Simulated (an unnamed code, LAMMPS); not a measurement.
# Glassy 44SiO2-56MgO (mol %) (83 atoms): from LDA to hybrid functionals, part 3 of 3

What does exact exchange change in glassy 44SiO2-56MgO (mol %) (83 atoms)?

unnamed code; Kohn-Sham DFT, PBE, PAW (set soft_2), plane waves.

The cell: 15 Si, 19 Mg and 49 O. The quench rate of 30 K/ps is many orders above laboratory rates. The starting topology of bonds comes from the classical model. Sampling is at Γ alone, for a cell whose shortest periodic width is 10 Å.

So far. Step 7 (Functional PBE0): Forces differ from the reference by 182 meV/Å r.m.s., 12 % of their size; the pressure by -4.7 GPa and the gap by +2.4 eV. It took 2.3 min and 18 cycles; the reference's time can't be set against it, since the two runs asked for unlike analyses. Step 8 (Functional PBEsol): Forces differ from the reference by 56 meV/Å r.m.s., 3.6 % of their size; the pressure by -2.9 GPa and the gap by -0.095 eV.

## (9) Functional B3LYP

B3LYP mixes in a fifth of exact exchange at all ranges, with LYP correlation.

This step: Kohn-Sham DFT, B3LYP, PAW (set soft_2), plane waves (unnamed code).

Contents of input.yaml:

```yaml
crystal:
  lattice:
    - [10.10244, 0.0, 0.0]
    - [0.0, 10.10244, 0.0]
    - [0.0, 0.0, 10.10244]
  atoms:
    [... the 83 atom lines of step 3 ...]
kpoints:
  mp_grid: { grid: [1, 1, 1] }
hamiltonian:
  xc: b3lyp
scf:
  occupations: { method: fermi_dirac, width: 0.025 }
output:
  forces: true
  stress: true
  populations: true
  dos:
    method: { smearing: { sigma: 0.08 } }
    de: 0.1
    projected: { site_lists: { Mg: [Mg], O: [O], Si: [Si] } }
  eigenvalues: true
```

The run is started by

```bash
$ dft run input.yaml --threads 4 --pin off --max-ram 8192MiB --backend cpu --events-out ev --progress --plain --runs-dir out
```

Numbers of over 12 decimals in the logs are rounded to 6 here.

The log of the run:

```text
[...]
Crystal: 83 atoms, lattice volume = 1031.048 Å³
Basis set: ecut = 420 eV, 20005 PW (Γ), exchange–correlation on 144×144×144 points (8 copies of the dense FFT grid, shifted against one another)
Bands: 355, of which v1, the nominal top of the filled ones, is band 272 counted from 1 (271 counted from 0)
Symmetry: 1 space group operations
[...]
k-points: 1
[...]
SCF iter   1: F=—  HF=-74198.575176 eV  |F-HF|=—  |Δ(HF+E_count)|=         —  Δρ=1.41e-2  dr2=1.33e0  ethr=1.77e-3  ⟨swp⟩=13.0  Hψ=1845  notcnv=0
[...]
SCF iter   4: F=—  HF=-74198.182570 eV  |F-HF|=—  |Δ(HF+E_count)|=   1.82e-3  Δρ=6.21e-4  dr2=2.62e-3  ethr=1.06e-6  ⟨swp⟩=6.0  Hψ=870  notcnv=0  defer=3
SCF iter   5: F=-74198.182516 eV  HF=-74198.182507 eV  |F-HF|=9.82e-6  |Δ(HF+E_count)|=   6.29e-5  Δρ=1.05e-4  dr2=7.78e-5  ethr=4.81e-7  ⟨swp⟩=5.0  Hψ=764  notcnv=0  defer=4
SCF 1 stopped early in 5 iterations: F = -74198.182516 eV  dr2 = 7.78e-5
[...]
Frozen-core exchange: fock
SCF iter   1: F=—  HF=-74231.761810 eV  |F-HF|=—  |Δ(HF+E_count)|=         —  Δρ=5.54e-3  dr2=2.71e-1  ethr=1.43e-7  ⟨swp⟩=20.0  Hψ=2109  notcnv=2
[...]
SCF iter   6: F=—  HF=-74231.754127 eV  |F-HF|=—  |Δ(HF+E_count)|=   8.01e-4  Δρ=7.70e-5  dr2=5.05e-5  ethr=3.55e-9  ⟨swp⟩=7.0  Hψ=1222  notcnv=0  defer=3
SCF iter   7: F=-74231.754113 eV  HF=-74231.754114 eV  |F-HF|=9.87e-7  |Δ(HF+E_count)|=   1.28e-5  Δρ=1.35e-5  dr2=2.89e-6  ethr=3.55e-9  ⟨swp⟩=4.0  Hψ=825  notcnv=0
SCF 2 stopped early in 7 iterations: F = -74231.754113 eV  dr2 = 2.89e-6
[...]
hybrid outer 1: dexx = +1.033e-1 eV, tail = 1.81e-4 eV
Frozen-core exchange: fock
SCF iter   1: F=—  HF=-74231.753216 eV  |F-HF|=—  |Δ(HF+E_count)|=         —  Δρ=2.31e-5  dr2=2.82e-6  ethr=1.66e-7  ⟨swp⟩=17.0  Hψ=892  notcnv=0
[...]
SCF iter   5: F=-74231.753218 eV  HF=-74231.753218 eV  |F-HF|=1.82e-9  |Δ(HF+E_count)|=   1.53e-8  Δρ=5.38e-7  dr2=2.59e-9  ethr=8.23e-12  ⟨swp⟩=6.0  Hψ=783  notcnv=0  defer=3
SCF 3 converged in 5 iterations: F = -74231.753218 eV  dr2 = 2.59e-9
[...]
Free energy (F): -74231.753218 eV
Frozen-core exchange: fock
[...]
Internal energy: -74231.753218 eV  (E = F + TS)
E sigma→0 (E₀):  -74231.753218 eV
Fermi energy:    6.066389 eV
[...]
Σ components = -74231.753218   (vs F -74231.753218, Δ=0.00e0)
--- Forces (eV/Å), atoms counted from 1 ---
  atom   1  Si     2.70087565    -2.17206734    -2.04907947
  atom   2  Si     0.61021912     2.38321825    -3.05877078
  atom   3  Si     1.29502611    -1.32281471    -0.55615874
  atom   4  Si     4.69181245     0.04326182     0.82564384
[...]
atom  83  O     -1.23508411     0.09189592     0.51379344
  max |Σ_I F_I| component: 1.50e-4 eV/Å
--- Stress (GPa, compression-positive) ---
        3.415424       1.124495       1.153687
        1.124486       0.179071      -0.390193
        1.153683      -0.390194       0.959871
  P = ⅓ Tr σ = 1.5181 GPa (15.181 kbar)
--- Band table (eV) ---
[...]
--- Löwdin populations: 83 sites ---
  site symbol       q [e]
     0     Si      2.2812
     1     Si      2.3204
     2     Si      2.3217
[...]
82      O      7.4263
  spilling = 0.010064 (of n_electrons = 544.000000)
```

It took 2 min on 4 threads of Intel Xeon Platinum 8488C (Sapphire Rapids), shared host; peak memory 3.1 GiB; 7.3 min of CPU time.

Forces differ from the reference by 166 meV/Å r.m.s., 11 % of their size; the pressure by -3.1 GPa and the gap by +2.0 eV. It took 2 min and 17 cycles; the reference's time can't be set against it, since the two runs asked for unlike analyses.

## (10) Another try, on a changed input

A doubtful change is made on purpose, to see how the program answers.

This step: Kohn-Sham DFT, PBE, PAW (set soft_2), plane waves (unnamed code).

Contents of input.yaml:

```yaml
crystal:
  lattice:
    - [10.10244, 0.0, 0.0]
    - [0.0, 10.10244, 0.0]
    - [0.0, 0.0, 10.10244]
  atoms:
    [... the 83 atom lines of step 3 ...]
kpoints:
  mp_grid: { grid: [1, 1, 1], kspacing: 0.3 }
hamiltonian:
  xc: pbe
scf:
  occupations: { method: fermi_dirac, width: 0.025 }
  max_iter: 50
output:
  forces: true
```

The log of the run:

```text
Error: invalid value for `kpoints.mp_grid.kspacing`: mutually exclusive with `grid` — set one or the other
```

It took 0.04 s on 4 threads; peak memory 0.12 GiB.

The run ended with an error.

The program's message: “Error: invalid value for `kpoints.mp_grid.kspacing`: mutually exclusive with `grid` — set one or the other”

The fault in the input: both a k-mesh and a spacing (kpoints.mp_grid.kspacing = 0.3). The fix is to take out kpoints.mp_grid.kspacing.

## (11) What each setting buys

Differences are against the plane-wave reference (Kohn-Sham DFT, PBE, PAW (set soft_2), plane waves), whose r.m.s. force component is 1.56 eV/Å. Times are for 4 threads of Intel Xeon Platinum 8488C (Sapphire Rapids), shared host. The reference's time includes grids, which some other runs skip.

```csv
run,"Δ force, r.m.s. (meV/Å)",share of r.m.s. force (%),Δ pressure (GPa),Δ gap (eV),cycles,time,host memory (GiB)
reference,-,-,-,-,9,14 s,1.5
functional HSE06,178,11.4,-4.62,1.65,16,2 min,3.1
functional r2SCAN (500 eV),146,9.34,-4.58,0.589,9,22 s,2.8
functional LDA,169,10.8,-7.33,-0.157,10,7.9 s,1.4
functional PBE0,182,11.7,-4.69,2.41,18,2.3 min,3.1
functional PBEsol,55.9,3.57,-2.90,-0.0947,10,8.3 s,1.5
functional B3LYP,166,10.6,-3.07,2.03,17,2 min,3.1
```

## (12) The reference in detail

With the settings judged, the reference run is read for its physics.

Neighbours are counted within 2.48 Å (O-Mg), 2.12 Å (O-Si).

Length of the force by element and coordination:

```csv
element,coordination,atoms,mean length of the force (eV/Å),spread,least,most
Mg,all,19,0.952,0.437,0.358,1.89
Mg,3,1,0.620,0,0.620,0.620
Mg,4,14,1.11,0.400,0.513,1.89
Mg,5,4,0.479,0.0805,0.358,0.583
O,all,49,2.42,1.33,0.283,6.23
O,2,12,2.22,1.04,0.483,4.35
O,3,33,2.47,1.42,0.283,6.23
O,4,4,2.60,1.25,1.24,4.30
Si,all,15,3.50,1.45,1.35,6.17
```

Löwdin charges by element and coordination (they lack the spilled electrons, 0.067 e an atom on average):

```csv
element,coordination,atoms,mean charge (e),spread,least,most
Mg,all,19,1.62,0.0167,1.58,1.65
Mg,3,1,1.62,0,1.62,1.62
Mg,4,14,1.62,0.0123,1.61,1.65
Mg,5,4,1.59,0.0127,1.58,1.61
O,all,49,-1.01,0.107,-1.39,-0.805
O,2,12,-0.899,0.0883,-1.05,-0.805
O,3,33,-1.04,0.0624,-1.10,-0.865
O,4,4,-1.16,0.137,-1.39,-1.06
Si,all,15,1.64,0.0352,1.59,1.71
```

Density of states as counts of states in windows of 1 eV (from the Fermi level), total and the larger projections:

```csv
from (eV),to (eV),total,O p,Si p,Mg s
-14,-11,0.0,0.0,0.0,0.0
-11,-10,6.8,4.6,0.5,0.0
-10,-9,6.3,4.4,0.6,0.1
-9,-8,10.7,7.7,1.0,0.2
-8,-7,17.3,13.1,1.6,0.7
-7,-6,41.6,33.3,4.2,1.7
-6,-5,48.3,41.4,3.0,1.4
-5,-4,50.8,46.9,1.3,0.7
-4,-3,60.3,57.4,0.9,0.4
-3,-2,46.8,45.2,0.4,0.2
-2,-1,5.1,5.0,0.0,0.0
-1,1,0.0,0.0,0.0,0.0
1,2,2.0,0.0,0.0,1.2
2,3,0.0,0.0,0.0,0.0
3,4,11.9,1.5,0.8,5.7
4,5,15.6,1.6,1.8,5.2
```

The curve was stored every 0.10 eV, coarse against its broadening of 0.08 eV, so these counts are rough.

Between -26 and -14 eV lie 98 more states.

The stored curve holds about 392 of the 544 electrons; the rest, give or take the few that broadening carries across the Fermi level, lie in deeper levels below its range.

The levels nearest the highest filled one (over half full), pooled over k-points and spins:

```csv
level less the highest filled one (eV),occupation
-0.559,2
-0.529,2
-0.505,2
-0.444,2
-0.159,2
0,2
3.11,0
4.80,0
4.90,0
5.04,0
5.23,0
5.37,0
```

Valence density in the ac plane at fractional y = 0.214, with atoms of Si and Mg and O within 0.2 Å of it. It is the smooth field of the valence electrons, not physical close to the nuclei.

Ten steps, logarithmic in the rise over the least value, from '0' (0 e/Å³) to '9' (19 e/Å³), each cell a mean:
```
3565310001121124665210000001
3677410001121135776310000001
3565310000111124564210111111
1232100000122222222100122111
0110000001245421000000122110
0000000001467631000000011100
0000000001477631000000000000
0000000001255431111000011211
0000000000123222343210012332
1000000000121124676310013432
0000000001333224676410012221
0011221113565323565310001111
2123443224675311222100000256
6224553223554210010000001599
5123443212221100000000111589
1011222211100000111001111133
0000011222100012332111110000
1000002344210024664211100001
1100002344311125775311000001
3210001233222124664211000001
5520000111111012332111111002
4310000000000000000001111102
1111000000000000110001121100
1232100000111112332100111000
```
Columns run along a (10.1 Å), rows up along c (10.1 Å). Atoms in or near the plane, at fractional coordinates: Si at (0.45, 0.90), Mg at (0.96, 0.41), O at (0.60, 0.93), O at (0.08, 0.93), O at (0.62, 0.56), O at (0.43, 0.74), O at (0.60, 0.22).

Electrostatic potential energy in the ac plane at fractional y = 0.214, with atoms of Si and Mg and O within 0.2 Å of it. With pseudopotentials it is smooth inside the atoms' cores, unlike the true potential.

Ten even steps from '_' (-43 eV) to '@' (11 eV), each cell a mean:
```
%%++::==%%@@@@@@@@@@%%**====****::..++@@@@@@@@@@@@@@@@@@
##::__..**@@@@@@@@%%##::____::--____--%%@@@@@@@@@@@@@@@@
%%==::==%%@@@@@@@@%%**..____..++==--**@@@@@@@@@@@@@@@@@@
@@%%%%@@@@@@@@@@@@@@##==..::++%%@@@@@@@@@@@@@@@@@@@@@@@@
@@@@@@@@@@@@@@@@@@@@%%**==**%%@@@@@@@@@@@@@@@@@@@@@@@@@@
@@@@@@@@@@@@@@@@@@@@##..__--%%@@@@@@@@@@@@@@@@@@@@@@@@@@
@@@@@@@@@@@@@@@@@@@@##..__::%%@@@@@@@@@@@@@@@@@@@@@@@@@@
@@@@@@@@@@@@@@@@@@@@@@++--++##%%@@@@@@@@@@%%%%%%@@@@@@@@
@@@@@@@@@@@@@@@@@@@@@@##==::--**%%##%%@@@@%%%%%%@@%%@@@@
@@@@@@@@@@@@@@@@@@@@%%**..____==--..--%%@@%%%%%%%%%%%%@@
@@@@@@@@@@@@@@@@@@@@%%**::__..==..__..##@@@@@@@@@@@@@@@@
%%@@@@@@@@@@@@@@@@%%==--==++**##++--++%%@@@@@@@@@@%%%%%%
**%%@@%%**##%%%%%%##::..==%%%%@@@@%%@@@@@@@@@@@@%%**----
::##%%**--==**++**##++==##@@@@@@@@%%%%%%@@@@@@%%##--____
--##@@%%****++==++##%%@@@@@@@@@@%%%%%%%%%%@@@@@@##==____
##%%@@@@@@%%##****%%@@@@@@@@@@@@@@%%%%%%%%@@@@@@%%##++++
%%@@@@@@@@@@%%%%%%%%@@@@@@@@@@@@%%%%%%%%@@@@@@@@@@@@%%%%
@@@@@@@@@@@@@@%%**##%%%%%%@@@@##--::**%%%%@@@@@@@@@@@@@@
%%%%%%@@@@@@@@%%++**%%####%%%%++____==%%%%%%@@@@@@@@@@%%
****##%%@@@@@@@@%%%%##****##%%##----**%%%%%%@@@@@@@@%%##
::--**%%@@@@@@@@@@%%##****##%%@@@@@@@@@@%%@@@@@@@@@@%%**
====##%%@@@@@@@@@@@@%%%%%%%%@@@@@@@@@@@@@@@@@@@@@@@@%%**
####%%@@@@@@@@@@@@@@@@%%%%%%@@@@@@@@@@@@@@@@@@@@@@@@@@%%
@@%%%%@@@@@@@@@@@@@@@@%%%%%%%%@@%%%%@@@@@@@@@@@@@@@@@@@@
```
Columns run along a (10.1 Å; values clipped at the 3rd and 97th percentile), rows up along c (10.1 Å). Atoms in or near the plane, at fractional coordinates: Si at (0.45, 0.90), Mg at (0.96, 0.41), O at (0.60, 0.93), O at (0.08, 0.93), O at (0.62, 0.56), O at (0.43, 0.74), O at (0.60, 0.22).

Mean Löwdin charges: Mg +1.62, O -1.01, Si +1.64 e (they miss 1.0 % of the electrons, so they add up to more than the cell's charge). The largest share in the top eV of filled states is O p (99 % of the projected weight), and in the lowest eV of empty states Mg s (61 % of the projected weight).

## (13) Structure statistics

Bonds and neighbours are counted at the geometry of the runs.

Density 2.68 g/cm³, 12.42 Å³ an atom.

g(r), total and by pair (bins of 0.2 Å):

```csv
r (Å),total,O-O,O-Mg,O-Si,Mg-Mg,Mg-Si,Si-Si
1.40,0.05,0.00,0.00,0.26,0.00,0.00,0.00
1.60,2.21,0.00,0.00,10.37,0.00,0.00,0.00
1.80,0.55,0.00,0.26,2.24,0.00,0.00,0.00
2.00,1.46,0.00,5.42,0.00,0.00,0.00,0.00
2.20,0.63,0.00,2.35,0.00,0.00,0.00,0.00
2.40,0.24,0.56,0.15,0.00,0.00,0.00,0.00
2.60,1.09,2.93,0.19,0.00,0.34,0.00,0.00
2.80,0.74,1.62,0.28,0.07,0.56,0.70,0.00
3.00,0.92,0.98,0.58,0.18,2.54,2.23,1.97
3.20,1.42,1.65,0.73,0.38,1.51,5.00,2.13
3.40,1.22,1.32,0.99,1.11,1.40,2.10,0.32
3.60,0.94,0.85,0.88,1.21,0.87,0.91,0.83
3.80,1.01,0.69,1.16,1.54,0.94,0.89,0.24
4.00,0.94,0.51,1.10,1.63,0.43,0.71,0.90
4.20,0.97,0.54,1.55,1.35,0.51,0.33,0.63
4.40,1.19,0.76,1.69,1.33,1.06,0.97,1.33
4.60,1.00,0.79,1.38,0.98,1.08,0.61,1.05
4.80,1.03,1.03,1.06,0.90,1.18,1.19,0.97
5.00,0.88,1.21,0.67,0.74,0.45,0.74,1.17
```

Bonds by pair of elements; cutoffs follow the first minimum of g(r), held within bounds set by covalent radii, and pairs that aren't listed don't count as bonded:

```csv
pair A-B,cutoff (Å),bonds,mean length (Å),spread (Å),shortest (Å),B about A,A about B
O-Mg,2.48,79,2.07,0.103,1.84,1.61,4.16
O-Si,2.12,60,1.62,0.069,1.5,1.22,4
```

How many atoms have how many bonded neighbours:

```csv
element,mean,2,3,4,5
Mg,4.16,0,1,14,4
O,2.84,12,33,4,0
Si,4,0,0,15,0
```

Oxygen atoms by the number of network formers (Si, P, Ge, B, Al, As, Ga) bound to them:

```csv
network formers bound to O,O atoms,per cent
0,1,2
1,36,73.5
2,12,24.5
```

Network units: each former by its oxygen neighbours and how many of them bridge to another former:

```csv
former,O neighbours,bridging O,atoms
Si,4,1,8
Si,4,2,5
Si,4,3,2
```

For some of the pairs, g(r) has its first main peak near 2.6 Å (O-O), 2.0 Å (O-Mg), 1.6 Å (O-Si), 3.0 Å (Mg-Mg), 3.1 Å (Mg-Si) and 3.1 Å (Si-Si). Counting bonds as in the table, 74 % of Mg atoms have 4, 67 % of O atoms have 3 and all Si atoms have 4 bonded neighbours. 24 % of the oxygens bridge two formers (Si) and 74 % are non-bridging; 2 % join none. The commonest Si unit has 4 oxygens, 1 of them shared with other formers (8 of 15 atoms).

The surroundings of O43, which has 2 bonded neighbours where the commonest count for O is 3, nearest first, numbered as they follow in the input and with coordinates relative to it.

```csv
atom,x,y,z,distance (Å),bonds,Löwdin charge (e),Fx,Fy,Fz (eV/Å)
O43,0.00,0.00,0.00,0.00,2,-0.83,1.07,-1.95,0.32
Si5,-0.13,1.24,1.03,1.62,4,1.63,-1.17,-1.03,0.08
Si15,-0.43,-0.48,-1.49,1.62,4,1.68,1.66,1.27,0.41
O53,-2.00,-0.25,-1.38,2.44,3,-0.86,-3.33,-0.53,-0.43
O57,-1.05,2.25,0.25,2.50,2,-1.03,-1.29,2.18,-1.55
O64,0.07,0.60,-2.56,2.63,3,-1.06,0.67,1.66,-1.10
O76,-0.74,0.59,2.49,2.66,3,-0.87,0.52,0.28,0.13
O65,1.27,1.89,1.44,2.69,3,-1.04,1.63,0.36,0.14
O58,0.18,-1.93,-1.92,2.73,4,-1.06,0.57,-1.40,0.48
Si12,-3.12,-0.51,-0.08,3.16,4,1.71,-1.65,1.75,-3.37
O48,2.82,-0.10,-1.44,3.16,3,-1.03,-2.83,0.02,-2.96
O40,2.09,-2.51,0.37,3.29,3,-1.09,-0.98,-0.96,-1.99
Mg16,2.21,-1.94,-1.63,3.37,4,1.61,1.22,0.22,0.21
```

The column of bonds counts only the pairs O-Mg within 2.48 Å, O-Si within 2.12 Å; other neighbours, such as metal atoms beside each other in a compound, aren't counted, and periodic images can show an atom twice.

## (14) What came out

```yaml
free_energy_per_atom: -891.4151 eV/atom
pressure: 4.585 GPa
r_m_s_force_component: 1.564 eV/Å
spacing_of_highest_filled_and_lowest_empty_level: 3.114 eV
wall_time_of_the_7_dft_runs: 7.1 min
```

**Reading.** In order of size, the gap is 2.96 eV (LDA), 3.02 eV (PBEsol), 3.11 eV (PBE), 3.70 eV (r2SCAN), 4.76 eV (HSE06), 5.14 eV (B3LYP) and 5.52 eV (PBE0). Among the changes of functional, dispersion, potentials or spin set against this reference, functional PBE0 moves the forces most, by 182 meV/Å r.m.s. (12 %). The gap changes by +1.65 eV with HSE06.

The highest filled and lowest empty levels differ by 3.11 eV (at Γ alone); a semilocal functional tends to put such gaps too low. In a disordered cell it changes from sample to sample, and tail or defect levels can set it. Counting bonds as in the table, 74 % of Mg atoms have 4, 67 % of O atoms have 3 and all Si atoms have 4 bonded neighbours. 24 % of the oxygens bridge two formers (Si) and 74 % are non-bridging; 2 % join none.

Caveats: The force components of 1.6 eV/Å r.m.s. reflect the temperature of the frame as well as the gap between the generating potential and DFT. The stress is far from hydrostatic: its diagonal is 6.6, 3.2, 4.0 GPa, compression counted positive. The pressure of 4.6 GPa is that of one thermal frame, in which the classical model's bond lengths enter as well as the volume, without the kinetic term.

[Logs are printed without paths, hosts, clocks, repeated set-up lines and the standing remarks that a program may print on its own settings, such as how far it seeks lower states.]

[Hosts, paths, dates, database ids (printed as entryN), source tags and the programs' standing remarks are cut or masked in the printed files.]
